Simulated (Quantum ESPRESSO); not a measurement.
## Several settings converged on Li2ZrN2 (P3m1, 5 atoms in the cell)

```
Li2ZrN2
1.0
    3.28815     0.00000     0.00000
   -1.64407     2.84762     0.00000
    0.00000     0.00000     5.45011
Li Zr N
2 1 2
Direct
  0.66667   0.33333   0.39274
  0.33333   0.66667   0.61643
  0.00000   0.00000   0.00000
  0.66667   0.33333   0.77690
  0.33333   0.66667   0.22310
```

Base method: PBEsol, SSSP 1.1.2 efficiency (PBE) pseudopotentials (plane waves; Quantum ESPRESSO).

Base settings: ecutwfc = 45 Ry; ecutrho = 360 Ry; occupations = smearing; smearing = fermi-dirac; degauss = 0.00147 Ry; input_dft = pbesol; potentials = {Li: li_pbe_v1.4.uspp.F.UPF, Zr: Zr_pbe_v1.uspp.F.UPF, N: N.pbe-n-radius_5.UPF}; K_POINTS = automatic 3 3 2 0 0 0; conv_thr = 1e-10 Ry; mixing_beta = 0.4.

The count of work is k-points × plane waves × bands × iterations; it is no time. Core times come from one kind of shared machine, to one figure; runs under 30 s give none.

**The cutoff for other potential files**

Level: DFT, PBEsol, plane waves, GBRV 1.5 ultrasoft (PBESOL) pseudopotentials.

In this ladder: input_dft = default; pseudopotentials = {Li: li_pbesol_v1.4.uspp.F.UPF, Zr: zr_pbesol_v1.uspp.F.UPF, N: n_pbesol_v1.2.uspp.F.UPF}. Moved along: ecutrho.

The second cell is the first with its lattice scaled by 0.98.

The mesh stays at the base's, so the ladder's end is converged at best in this setting alone.

Only quantities that move along the ladder and can be compared are tabulated; the gap is left out on so coarse a mesh.

```tsv
ecutwfc	free energy less the last step's (meV/atom)	energy of the compressed cell less the first (meV/atom)	pressure (GPa)	largest difference of a force vector from the last step's (eV/Å)	count of work / last
18 Ry	1797.44	-42.48	-96.95	0.100	0.10
22 Ry	569.99	-3.44	-41.68	0.129	0.13
28 Ry	83.35	5.72	-12.10	0.007	0.21
34 Ry	10.44	4.33	-5.18	0.001	0.28
40 Ry	3.53	4.36	-4.01	0.000	0.33
48 Ry	2.83	4.37	-4.04	0.000	0.47
60 Ry	0.71	4.32	-4.04	0.000	0.66
80 Ry	0.00	4.32	-4.01	0.000	1.0
```

Coarsest ecutwfc that holds the energy of the compressed cell less the first within 0.5 meV/atom of the last step, with all finer ones: 34 Ry, at 0.28 of the last step's count of work; the step before is off by 1.4 meV/atom.

Coarsest ecutwfc that holds the pressure within 0.2 GPa of the last step, with all finer ones: 40 Ry, at 0.33 of the last step's count of work; the step before is off by 1.2 GPa.

Coarsest ecutwfc that holds the free energy within 5 meV/atom of the last step, with all finer ones: 40 Ry, at 0.33 of the last step's count of work; the step before is off by 10 meV/atom.

The energy difference between the two cells stays within 1 meV/atom of the last step's from 34 Ry on, the total only from 60 Ry on: much of the error is common to both cells and cancels.

At the lowest cutoff the pressure lies 92.9 GPa under the last step's, the usual sign of Pulay stress in an incomplete plane-wave basis.

**The relaxed cell against the cutoff**

On Li2ZrN2 (P-3m1, 5 atoms in the cell): atoms on their sites.

In this ladder: calculation = vc-relax; tprnfor = default; tstress = default. Moved along: ecutrho.

The mesh stays at the base's, so the ladder's end is converged at best in this setting alone.

Only quantities that move along the ladder and can be compared are tabulated; the gap is left out on so coarse a mesh.

| ecutwfc | relaxed volume (Å³/atom) | relaxation steps | core time / last (rough) |
|---|---|---|---|
| 22 Ry | 8.780 | 9 | – |
| 27 Ry | 9.420 | 8 | 0.2 |
| 31 Ry | 9.725 | 7 | 0.2 |
| 38 Ry | 9.980 | 4 | 0.2 |
| 45 Ry | 10.008 | 4 | 0.3 |
| 54 Ry | 9.997 | 4 | 0.4 |
| 68 Ry | 10.006 | 4 | 0.6 |
| 90 Ry | 10.011 | 4 | 1 |

Coarsest ecutwfc that holds the relaxed volume within 0.05 Å³/atom of the last step, with all finer ones: 38 Ry, at about 0.2 of the last step's time; the step before is off by 0.29 Å³/atom.

At the lowest cutoff the cell relaxes to a volume 12 % smaller than at the highest.

On the base run: the starting cell comes from a database of computed structures (which also holds hypothetical and non-ambient phases and stackings), without a prior relaxation at this level. Its lattice was rescaled by up to half a per cent. One atom was moved a little off its site on purpose.
